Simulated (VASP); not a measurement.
# ScAgTe2 with rev-vdW-DF2: from relaxation to properties, part 2 of 2

Aim: relax ScAgTe2, then compute properties on the relaxed cell. The cell is invented: it takes the structure of a Materials Project entry for LuAgTe2 (space group 156 there), with some of its atoms replaced by other elements, volume scaled by an estimate. It may not be a known or stable phase.

VASP 6.6.1, plane waves and PAW; the level of theory is named at each step.

So far, gap on the k-mesh (eV): step 2 (rough relaxation of the start cell) 0.560; step 3 (relaxing cell and atoms (rev-vdW-DF2)) 0.515.

## (6) Density of states (rev-vdW-DF2)

A density of states needs more k-points than a total energy; ISMEAR = -5 takes tetrahedra, and LORBIT projects the states on the PAW spheres. The mesh is finer than in the run before.

The input, INCAR:

```
SYSTEM = ScAgTe2
PREC = Accurate
ENCUT = 400
EDIFF = 1E-06
NELM = 100
ISMEAR = -5
SIGMA = 0.05
LREAL = .FALSE.
ALGO = Normal
GGA = MK
AGGAC = 0
LUSE_VDW = .TRUE.
PARAM1 = 0.1234
PARAM2 = 0.711357
ZAB_VDW = -1.8867
LASPH = .TRUE.
NBANDS = 31
LORBIT = 11
LWAVE = .FALSE.
LCHARG = .FALSE.
KPAR = 2
NEDOS = 2001
```

The input, POSCAR:

```
ScAgTe2
1.0
    4.2483422242      0.0000000000      0.0000000000
   -2.1241711121      3.6791724392      0.0000000000
    0.0000000000      0.0000000000      7.3778988693
Te Ag Sc
2 1 1
Direct
    0.6666666700      0.3333333300      0.8176120679
    0.3333333300      0.6666666700      0.3768556269
    0.3333333300      0.6666666700      0.0106089183
    0.0000000000      0.0000000000      0.5873243768
```

The input, KPOINTS:

```
Automatic mesh
0
Gamma
9 9 5
0 0 0
```

PAW data sets: Te, Ag and Sc_sv (PBE family, release 64).

Command:

```sh
> mpirun -np 2 vasp_std
```

Wall time 72 s (2 MPI ranks of Intel Xeon Platinum 8488C (Sapphire Rapids), shared host); peak memory 0.95 GiB; 2.4 min of CPU time.

Numbers from this step:

| Quantity | Value |
| --- | --- |
| SCF cycles | 14 |
| irreducible k-points | 50 |
| free energy (TOTEN) | -9.926 eV |
| Fermi energy | 5.127 eV |
| pressure | -0.02459 GPa |
| conduction bottom at k | 0.4444, 0, 0.4 |
| gap on the k-mesh | 0.4485 eV |
| least direct gap on the k-mesh | 0.8595 eV |

The density of states has structure finer than the step of the table below, so its rows give means over 0.5 eV, whole bins alone (the curve runs from -12.0 to 4.59 eV). Peaks (eV: height): total -4.58: 14.9, -4.28: 10.1, -4.08: 15.7, 1.50: 10.8; Ag d -5.08: 2.88, -4.58: 10.4, -4.28: 7.48, -4.08: 12.6; Sc d 0.90: 4.88, 1.50: 8.25, 2.00: 3.19, 2.50: 2.98; Te p -5.08: 1.14, -4.58: 1.39, -1.89: 1.94, -1.49: 1.66; Ag s -3.79: 0.309, 0.90: 0.166, 2.00: 0.404, 3.60: 0.199.

States under -12.0 eV and over 4.6 eV are left out. Table of density of states by energy, zero at the valence-band top; means over each step; 7 of 9 lines; values in states/eV/cell:

```
energy (eV)   total     Ag d     Sc d     Te p     Ag s     Ag p     Te s
      -11.5    1.99   0.0238  0.00544  0.00291   0.0244   0.0131     1.24
      -11.0    3.33   0.0505   0.0213  0.00216   0.0184   0.0219     2.17
      -10.5    2.34   0.0236   0.0229  0.00105   0.0108  0.00998     1.42
      -10.0       0        0        0        0        0        0        0
       -9.5       0        0        0        0        0        0        0
       -9.0       0        0        0        0        0        0        0
       -8.5       0        0        0        0        0        0        0
       -8.0       0        0        0        0        0        0        0
       -7.5       0        0        0        0        0        0        0
       -7.0       0        0        0        0        0        0        0
       -6.5       0        0        0        0        0        0        0
       -6.0       0        0        0        0        0        0        0
       -5.5   0.610    0.204  0.00549    0.115   0.0267  0.00365  0.00200
       -5.0    4.47     2.13   0.0344    0.697    0.101   0.0286   0.0165
       -4.5    9.69     6.70   0.0802    0.890   0.0967   0.0256   0.0232
       -4.0    8.33     5.89   0.0948    0.594    0.144   0.0288   0.0305
       -3.5    2.23    0.700   0.0716    0.439   0.0682   0.0213   0.0254
       -3.0    2.49    0.574    0.107    0.571   0.0314   0.0396   0.0340
       -2.5    3.92    0.674    0.282     1.03   0.0715   0.0729   0.0371
       -2.0    4.99    0.576    0.631     1.53   0.0424   0.0857   0.0234
       -1.5    4.41    0.620    0.415     1.42   0.0297   0.0787   0.0215
       -1.0    2.06    0.259    0.164    0.722   0.0163   0.0401   0.0102
       -0.5   0.822   0.0914   0.0516    0.329  0.00371   0.0161  0.00195
        0.0  0.0635  0.00670  0.00259   0.0283   4.9e-5   9.5e-4   3.7e-5
        0.5   0.921   0.0169    0.539   0.0276   0.0202  0.00299  0.00419
        1.0    4.24   0.0513     2.72    0.132   0.0895   0.0103   0.0261
        1.5    6.93   0.0423     5.02    0.216   0.0976   0.0258   0.0422
        2.0    3.67   0.0305     1.91    0.223    0.219   0.0519   0.0959
        2.5    3.62   0.0369     2.00    0.312   0.0390    0.105   0.0798
        3.0    1.60   0.0207    0.654    0.168   0.0594   0.0503   0.0525
        3.5    2.53   0.0323    0.501    0.238    0.174    0.111   0.0977
        4.0    1.48   0.0293    0.200    0.143   0.0728   0.0785   0.0626
```

The gap on this mesh is 0.45 eV. In the top eV of the valence band the largest shares in the PAW spheres are Te p 38 %, Ag d 12 % and Sc d 7 %; in the lowest eV of the conduction band, Sc d 65 %. The rest lies in smaller channels or between the spheres.

## (7) Independent-particle dielectric function (rev-vdW-DF2)

LOPTICS sums transitions from filled to empty bands. NBANDS is raised for it.

INCAR: that of step 6 with these lines changed.

```diff
@@ -5,3 +5,3 @@
 NELM = 100
-ISMEAR = -5
+ISMEAR = 0
 SIGMA = 0.05
@@ -16,3 +16,3 @@
 LASPH = .TRUE.
-NBANDS = 31
+NBANDS = 49
 LORBIT = 11
@@ -21,2 +21,4 @@
 KPAR = 2
-NEDOS = 2001
+LOPTICS = .TRUE.
+NEDOS = 1500
+CSHIFT = 0.1
```

POSCAR is that of step 6.

KPOINTS is that of step 6.

Command:

```sh
> mpirun -np 2 vasp_std
```

The job ended after 1.7 min (2 MPI ranks; peak memory 1.1 GiB; 3.3 min of CPU time).

These are independent-particle spectra without excitons or local fields, and fine structure depends on the mesh and on CSHIFT.

This step gave:

| Item | Value |
| --- | --- |
| bands | 49 |
| Fermi energy | 5.344 eV |
| pressure | -0.02467 GPa |

The imaginary dielectric function has structure finer than the step of the table below, so its rows give means over 0.5 eV, whole bins alone (the curve runs from 0 to 25.0 eV). Peaks (eV: height): xx 1.62: 13.0, 1.96: 12.7, 2.91: 13.5; zz 1.18: 11.7, 2.18: 10.6, 3.02: 13.6, 5.15: 9.08.

The imaginary dielectric function by photon energy; means over each step:

```
photon energy (eV)      xx      zz
               0.5   0.685   0.533
               1.0    5.69    6.26
               1.5    11.4    9.17
               2.0    11.2    9.48
               2.5    11.4    8.88
               3.0    13.1    12.8
               3.5    11.4    12.1
               4.0    8.60    11.1
               4.5    6.26    8.71
               5.0    5.50    8.55
               5.5    5.27    6.74
               6.0    5.75    5.79
               6.5    5.23    4.95
               7.0    5.17    4.20
               7.5    5.07    3.91
               8.0    4.33    3.47
               8.5    2.99    2.91
               9.0    2.53    2.66
               9.5    2.13    2.34
              10.0    1.80    1.93
              10.5    1.42    1.58
              11.0    1.31    1.24
              11.5    1.20    1.15
              12.0    1.12    1.03
              12.5   0.933   0.898
              13.0   0.820   0.748
              13.5   0.670   0.646
              14.0   0.571   0.545
              14.5   0.505   0.533
              15.0   0.519   0.490
              15.5   0.500   0.459
              16.0   0.440   0.443
              16.5   0.421   0.401
              17.0   0.391   0.375
              17.5   0.395   0.356
              18.0   0.378   0.352
              18.5   0.337   0.340
              19.0   0.305   0.276
              19.5   0.303   0.265
              20.0   0.278   0.249
              20.5   0.237   0.214
              21.0   0.216   0.197
              21.5   0.196   0.181
              22.0   0.163   0.157
              22.5   0.139   0.108
              23.0  0.0948  0.0824
              23.5  0.0503  0.0500
              24.0  0.0235  0.0247
              24.5  0.0136  0.0133
```

Table of real dielectric function by photon energy:

```
photon energy (eV)       xx       zz
                 0     15.1     14.5
                 1     18.9     20.5
                 2     9.05     10.8
                 3     4.70     7.48
                 4   -0.247     1.62
                 5   0.0722   0.0338
                 6    0.789    -1.11
                 7  -0.0737    -1.30
                 8    -2.04    -1.74
                 9    -1.59    -1.32
                10    -1.39    -1.41
                11   -0.863   -0.922
                12   -0.627   -0.671
                13   -0.481   -0.530
                14   -0.265   -0.266
                15  -0.0269  -0.0763
                16   0.0567   0.0348
                17    0.159    0.131
                18    0.209    0.231
                19    0.293    0.265
                20    0.318    0.325
                21    0.389    0.393
                22    0.410    0.410
                23    0.452    0.477
                24    0.553    0.564
```

The mean of ε2 over directions passes 5 % of its top at 0.62 eV, against a least direct gap of 0.86 eV on this mesh; what lies under the gap is the tail of the broadening by CSHIFT. The indirect gap (0.43 eV in the band run) doesn't show, since phonons are left out.

## (8) Band structure (rev-vdW-DF2 + SOC)

This step: rev-vdW-DF2, spin-orbit coupling; plane waves and PAW (Te, Ag, Sc_sv); invented cell (VASP 6.6.1).

Levels along the symmetry lines show where the bands peak and cross; KPOINTS_OPT computes them in the converged potential. Spin-orbit coupling needs spinors and the noncollinear program, where each band holds one electron.

INCAR: that of step 7 with these lines changed.

```diff
@@ -16,3 +16,8 @@
 LASPH = .TRUE.
-NBANDS = 49
+LNONCOLLINEAR = .TRUE.
+MAGMOM = 0 0 0 0 0 0 0 0 0 0 0 0
+NBANDS = 46
+GGA_COMPAT = .FALSE.
+LSORBIT = .TRUE.
+LMAXMIX = 4
 LORBIT = 11
@@ -21,4 +26 @@
 KPAR = 2
-LOPTICS = .TRUE.
-NEDOS = 1500
-CSHIFT = 0.1
```

POSCAR is that of step 7.

The input, KPOINTS:

```
Automatic mesh
0
Gamma
5 5 3
0 0 0
```

The input, KPOINTS_OPT:

```
Line mode
16
Line-mode
Reciprocal
  0.00000000   0.00000000   0.00000000 GAMMA
  0.50000000   0.00000000   0.00000000 M

  0.50000000   0.00000000   0.00000000 M
  0.33333333   0.33333333   0.00000000 K

  0.33333333   0.33333333   0.00000000 K
  0.00000000   0.00000000   0.00000000 GAMMA

  0.00000000   0.00000000   0.00000000 GAMMA
  0.00000000   0.00000000   0.50000000 A

  0.00000000   0.00000000   0.50000000 A
  0.50000000   0.00000000   0.50000000 L

  0.50000000   0.00000000   0.50000000 L
  0.33333333   0.33333333   0.50000000 H

  0.33333333   0.33333333   0.50000000 H
  0.00000000   0.00000000   0.50000000 A

  0.50000000   0.00000000   0.50000000 L
  0.50000000   0.00000000   0.00000000 M

  0.33333333   0.33333333   0.00000000 K
  0.33333333   0.33333333   0.50000000 H
```

Command:

```sh
> mpirun -np 2 vasp_ncl
```

Elapsed: 6.6 min, on 2 MPI ranks; peak memory 1.4 GiB; 13 min of CPU time.

Numbers from this step:

```yaml
bands: 46
irreducible_k_points: 21
free_energy_toten: -10.11 eV
fermi_energy: 5.468 eV
pressure: 0.09369 GPa
least_gap_on_mesh_and_path: 0.1492 eV
least_direct_gap_on_mesh_and_path: 0.5659 eV
conduction_bottom_at_k: 0.5, 0, 0.5
```

On-site spin-orbit energy by atom:

```
atom  on-site spin-orbit energy (eV)
 Te1                          -0.187
 Te2                          -0.190
 Ag3                          -0.047
 Sc4                          -0.008
```

The electronic bands at the labelled points (eV, zero at the valence-band top; v1 is the highest filled band, c1 the lowest empty one):

```
          point     v4     v3     v2     v1    c1    c2    c3    c4
              Γ  -0.26  -0.26   0.00   0.00  0.57  0.57  0.61  0.61
0.53 of the way  -1.36  -1.34  -0.96  -0.93  0.48  0.49  0.99  1.00
              M  -2.07  -2.07  -1.85  -1.85  0.38  0.38  1.23  1.23
0.53 of the way  -2.35  -2.29  -1.90  -1.79  0.79  0.80  1.15  1.16
              K  -2.34  -2.27  -2.02  -1.91  0.82  0.82  1.22  1.25
0.53 of the way  -1.50  -1.48  -0.86  -0.83  0.58  0.59  1.10  1.12
              Γ  -0.26  -0.26   0.00   0.00  0.57  0.57  0.61  0.61
0.53 of the way  -0.71  -0.71  -0.21  -0.19  0.60  0.60  0.60  0.60
              A  -0.91  -0.91  -0.36  -0.36  0.59  0.59  0.59  0.59
0.53 of the way  -1.84  -1.84  -1.34  -1.31  0.42  0.42  1.20  1.20
              L  -1.78  -1.78  -1.38  -1.38  0.15  0.15  1.21  1.21
0.53 of the way  -2.13  -1.99  -1.77  -1.66  0.47  0.48  1.14  1.16
              H  -2.08  -2.02  -1.90  -1.84  0.78  0.80  0.88  0.89
0.53 of the way  -1.85  -1.79  -1.68  -1.62  0.76  0.78  0.84  0.86
              A  -0.91  -0.91  -0.36  -0.36  0.59  0.59  0.59  0.59
      jump to L  -1.78  -1.78  -1.38  -1.38  0.15  0.15  1.21  1.21
0.47 of the way  -2.06  -1.99  -1.59  -1.57  0.29  0.29  1.22  1.22
              M  -2.07  -2.07  -1.85  -1.85  0.38  0.38  1.23  1.23
      jump to K  -2.34  -2.27  -2.02  -1.91  0.82  0.82  1.22  1.25
0.47 of the way  -2.26  -2.25  -2.08  -2.04  0.85  0.86  0.99  1.01
              H  -2.08  -2.02  -1.90  -1.84  0.78  0.80  0.88  0.89
```

Of the projections kept (Te, Ag, Sc), the largest for each band there; the rest of the weight can lie on other orbitals:

```
point       v4       v3       v2       v1       c1       c2       c3       c4
    Γ  Te 0.77  Te 0.77  Te 0.79  Te 0.79  Sc 0.88  Sc 0.88  Sc 0.95  Sc 0.95
    M  Te 0.73  Te 0.73  Te 0.44  Te 0.44  Sc 0.82  Sc 0.82  Sc 0.99  Sc 0.99
    K  Te 0.47  Ag 0.46  Te 0.52  Te 0.53  Sc 0.96  Sc 0.95  Sc 0.84  Sc 0.79
    Γ  Te 0.77  Te 0.77  Te 0.79  Te 0.79  Sc 0.88  Sc 0.88  Sc 0.95  Sc 0.95
    A  Te 0.80  Te 0.80  Te 0.84  Te 0.84  Sc 0.97  Sc 0.97  Sc 0.97  Sc 0.97
    L  Te 0.61  Te 0.61  Te 0.68  Te 0.68  Sc 0.87  Sc 0.87  Sc 0.99  Sc 0.99
```

The gap moves by -0.28 eV against rev-vdW-DF2, which ran on another mesh.

The path shows an indirect gap of 0.15 eV (valence top at Γ, conduction bottom at L). The least direct gap is 0.57 eV.

## (9) Ionic relaxation at fixed cell (rev-vdW-DF2), changed input

This step: rev-vdW-DF2; plane waves and PAW (Te, Ag, Sc_sv); invented cell (VASP 6.6.1).

This run is made with a changed input; what comes of it follows.

The input, INCAR:

```
SYSTEM = ScAgTe2
PREC = Accurate
ENCUT = 400
EDIFF = 1E-06
NELM = 55
ISMEAR = 0
SIGMA = 0.05
LREAL = .FALSE.
ALGO = Normal
GGA = MK
AGGAC = 0
LUSE_VDW = .TRUE.
PARAM1 = 0.1234
PARAM2 = 0.711357
ZAB_VDW = -1.8867
LASPH = .TRUE.
NBANDS = 23
LORBIT = 11
LWAVE = .FALSE.
LCHARG = .FALSE.
KPAR = 2
IBRION = 2
NSW = 30
ISIF = 2
EDIFFG = -0.01
```

POSCAR is that of step 8.

The input, KPOINTS:

```
Automatic mesh
0
Gamma
1 1 1
0 0 0
```

Command:

```sh
> mpirun -np 2 vasp_std
```

The job ended after 4.2 min (2 MPI ranks; peak memory 0.8 GiB).

The run was stopped at its time limit, by a STOPCAR file.

By then 6 ionic steps had been finished.

The fault in the input: one k point for a small cell (k-mesh = [1, 1, 1]). A small cell needs a mesh; Γ alone serves large cells only.

## (10) Results

```json
{
 "relaxed volume": "28.83 Å³/atom",
 "relaxed conventional cell a, b, c": "4.248, 4.248, 7.378 Å; angles 90.0, 90.0, 120.0°",
 "space group after relaxing, within 0.02 Å": "P3m1 (No. 156)",
 "band gap": "0.426 eV, indirect (least direct gap of that run 0.850 eV)",
 "gap among the points of the DOS mesh alone, an upper bound": "0.449 eV",
 "strongest peak of ε2, mean over directions": "3.02 eV",
 "ε1 at zero frequency, no local fields, mean": "14.9",
 "band gap (rev-vdW-DF2 + SOC)": "0.149 eV, indirect (least direct gap of that run 0.566 eV)"
}
```

What this shows: With rev-vdW-DF2, ScAgTe2 relaxes to 28.83 Å³/atom in space group P3m1 (held by the symmetry of the run) and has an indirect gap of 0.426 eV. Band structure (rev-vdW-DF2): On this path the gap is indirect, 0.43 eV, with the valence top at Γ and the conduction bottom at L. The least direct gap is 0.85 eV. Band structure (rev-vdW-DF2 + SOC): The path shows an indirect gap of 0.15 eV (valence top at Γ, conduction bottom at L). The least direct gap is 0.57 eV. Semilocal functionals usually underestimate gaps. No search among competing phases was made. All values are for a static lattice at zero temperature.

[Lines on the potential files, build, host, timing and source positions are cut from VASP's logs without a mark.]

[Logs are printed without paths, hosts, clocks, repeated set-up lines and the standing remarks that a program may print on its own settings, such as how far it seeks lower states.]

[Hosts, paths, dates, database ids (printed as entryN), source tags and the programs' standing remarks are cut or masked in the printed files.]

[A measured line is paired with the nearest computed mode of its activity, which favours agreement.]

[In band tables of VASP the shares of atoms and orbitals are scaled to a sum of 1 inside the atoms' spheres.]
